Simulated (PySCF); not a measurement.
Gas-phase reaction: 2 CN + 5 CH4 → 2 (CH3)3N + CH2

Method: PySCF energies plus ideal-gas RRHO corrections (1 bar). † marks an energy on the PBE0/def2-TZVP geometry and frequencies; other levels use their own. 6-31G* has spherical d functions here. Open shells (unrestricted): CN (multiplicity 2), CH2 (multiplicity 3); the rest are closed-shell singlets. B3LYP is the form with VWN-RPA correlation. The harmonic model lacks anharmonicity and excited electronic states, which grow with temperature; levels with a mode under 35 cm⁻¹ are left out. Internal rotation in (CH3)3N is treated as a harmonic vibration of one conformer, which makes the entropy rough.

ΔH° and ΔS° at 298 K: B3LYP/6-31G* -187 kJ, -566 J/K; BLYP/def2-TZVP† -57 kJ, -565 J/K; PBE/def2-SVP -253 kJ, -565 J/K.

Problem. With the heat capacities included, give log10 K (1 bar) at 600, 1200, 1400, 1800, 2000 K from B3LYP/6-31G*, BLYP/def2-TZVP†, PBE/def2-SVP.

Solution. 
```json
[
 {"T (K)": "600", "B3LYP/6-31G*": "-13.3", "BLYP/def2-TZVP†": "-24.6", "PBE/def2-SVP": "-7.5"},
 {"T (K)": "1200", "B3LYP/6-31G*": "-21.0", "BLYP/def2-TZVP†": "-26.6", "PBE/def2-SVP": "-18.0"},
 {"T (K)": "1400", "B3LYP/6-31G*": "-21.9", "BLYP/def2-TZVP†": "-26.7", "PBE/def2-SVP": "-19.3"},
 {"T (K)": "1800", "B3LYP/6-31G*": "-23.0", "BLYP/def2-TZVP†": "-26.8", "PBE/def2-SVP": "-21.0"},
 {"T (K)": "2000", "B3LYP/6-31G*": "-23.4", "BLYP/def2-TZVP†": "-26.8", "PBE/def2-SVP": "-21.5"}
]
```
